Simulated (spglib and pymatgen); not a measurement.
# BaWO₄: a form to analyse

```
BaWO4
1.0
    4.06150    -6.36598     0.00000
    4.06150     6.36598     0.00000
   -4.00806     0.00000     4.06437
Ba W O
2 2 8
Direct
  0.87370   0.12630   0.25000
  0.12630   0.87370   0.75000
  0.37896   0.62104   0.25000
  0.62104   0.37896   0.75000
  0.56758   0.16454   0.84195
  0.43242   0.83546   0.15805
  0.83546   0.43242   0.65805
  0.16454   0.56758   0.34195
  0.23104   0.31722   0.88367
  0.76896   0.68278   0.11633
  0.68278   0.76896   0.61633
  0.31722   0.23104   0.38367
```

Give the reciprocal lattice vectors (with 2π) and the volume of the Brillouin zone.

rows in 1/Å:
```
 0.7735  -0.4935   0.7628
 0.7735   0.4935   0.7628
 0.0000   0.0000   1.5459
```

Zone volume 1.180 Å⁻³.

Reduce the Γ-centred 4×4×6 Monkhorst–Pack mesh by symmetry and time reversal: how many points are left?

34 of 96.

Coordinates from mp-565970 of the Materials Project (computed, not measured). Worked out with spglib and pymatgen to 0.01 Å.
